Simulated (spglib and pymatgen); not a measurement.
SrLiAlF6 structure problem

Space group P-31c (No. 163); a = 5.040 Å, b = 5.040 Å, c = 10.247 Å, α = 90.00°, β = 90.00°, γ = 120.00°

| atom | site | symmetry | x | y | z |
|---|---|---|---|---|---|
| Li | 2c | 3.2 | 0.3333 | 0.6667 | 0.2500 |
| Sr | 2b | -3.. | 0.0000 | 0.0000 | 0.0000 |
| Al | 2d | 3.2 | 0.6667 | 0.3333 | 0.2500 |
| F | 12i | 1 | 0.3861 | 0.0279 | 0.1490 |

Q: List the spots of the zero-order Laue zone for the beam along [110].

A: one of each Friedel pair, out to 0.59 1/Å (kinematic intensities, thin crystal, no double diffraction; above 0.5 % of the strongest):

```json
[
 {"hkl": "1 -1 0", "g (1/Å)": "0.229", "d (Å)": "4.365", "I (%)": "18"},
 {"hkl": "1 -1 1", "g (1/Å)": "0.249", "d (Å)": "4.016", "I (%)": "9.3"},
 {"hkl": "1 -1 -1", "g (1/Å)": "0.249", "d (Å)": "4.016", "I (%)": "9.3"},
 {"hkl": "1 -1 2", "g (1/Å)": "0.301", "d (Å)": "3.323", "I (%)": "100"},
 {"hkl": "1 -1 -2", "g (1/Å)": "0.301", "d (Å)": "3.323", "I (%)": "100"},
 {"hkl": "1 -1 3", "g (1/Å)": "0.372", "d (Å)": "2.690", "I (%)": "1.8"},
 {"hkl": "1 -1 -3", "g (1/Å)": "0.372", "d (Å)": "2.690", "I (%)": "1.8"},
 {"hkl": "004", "g (1/Å)": "0.390", "d (Å)": "2.562", "I (%)": "1.9"},
 {"hkl": "1 -1 4", "g (1/Å)": "0.453", "d (Å)": "2.209", "I (%)": "19"},
 {"hkl": "1 -1 -4", "g (1/Å)": "0.453", "d (Å)": "2.209", "I (%)": "19"},
 {"hkl": "2 -2 0", "g (1/Å)": "0.458", "d (Å)": "2.183", "I (%)": "35"},
 {"hkl": "2 -2 2", "g (1/Å)": "0.498", "d (Å)": "2.008", "I (%)": "26"},
 {"hkl": "2 -2 -2", "g (1/Å)": "0.498", "d (Å)": "2.008", "I (%)": "26"},
 {"hkl": "2 -2 3", "g (1/Å)": "0.544", "d (Å)": "1.839", "I (%)": "1.9"},
 {"hkl": "2 -2 -3", "g (1/Å)": "0.544", "d (Å)": "1.839", "I (%)": "1.9"},
 {"hkl": "006", "g (1/Å)": "0.586", "d (Å)": "1.708", "I (%)": "57"}
]
```

Coordinates from mp-6591 of the Materials Project (computed, not measured). Analysis: spglib and pymatgen, 0.01 Å.
